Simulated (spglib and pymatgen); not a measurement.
Simulated powder pattern, Cu Kα1, λ = 1.54056 Å (kinematic, ideal powder, no thermal factors, no anomalous dispersion; the 14 strongest lines at most, above 1 %, up to 2θ = 90°):

```json
[
 {"2θ (°)": "21.71", "I/Imax (%)": "40"},
 {"2θ (°)": "22.58", "I/Imax (%)": "28"},
 {"2θ (°)": "25.09", "I/Imax (%)": "100"},
 {"2θ (°)": "31.52", "I/Imax (%)": "8.4"},
 {"2θ (°)": "39.65", "I/Imax (%)": "53"},
 {"2θ (°)": "40.20", "I/Imax (%)": "63"},
 {"2θ (°)": "45.65", "I/Imax (%)": "36"},
 {"2θ (°)": "47.50", "I/Imax (%)": "19"},
 {"2θ (°)": "57.74", "I/Imax (%)": "22"},
 {"2θ (°)": "60.90", "I/Imax (%)": "17"},
 {"2θ (°)": "63.54", "I/Imax (%)": "16"},
 {"2θ (°)": "71.94", "I/Imax (%)": "9.2"},
 {"2θ (°)": "72.31", "I/Imax (%)": "23"},
 {"2θ (°)": "82.42", "I/Imax (%)": "13"}
]
```

Problem. To which candidate does the pattern belong?
A. Mg3Ir, P6₃/mmc (No. 194), a = b = 4.5430 Å, c = 8.1817 Å, α = β = 90.00°, γ = 120.00°
B. MgSe, P6₃mc (No. 186), a = b = 4.2215 Å, c = 6.8167 Å, α = β = 90.00°, γ = 120.00°
C. MgS, Fm-3m (No. 225), a = b = c = 5.2088 Å, α = β = γ = 90.00°
D. MgTe, F-43m (No. 216), a = b = c = 6.4640 Å, α = β = γ = 90.00°

Solution. A, Mg3Ir, P6₃/mmc (No. 194), a = b = 4.5430 Å, c = 8.1817 Å, α = β = 90.00°, γ = 120.00°

Other candidates: MgS, DFT-relaxed, Materials Project mp-1315; MgTe, DFT-relaxed, Materials Project mp-13033; MgSe, DFT-relaxed, Materials Project mp-1018040.

The structure is the DFT-relaxed one (GGA, GGA+U or r2SCAN) of Materials Project entry mp-30739. (spglib and pymatgen; tolerance 0.01 Å.)
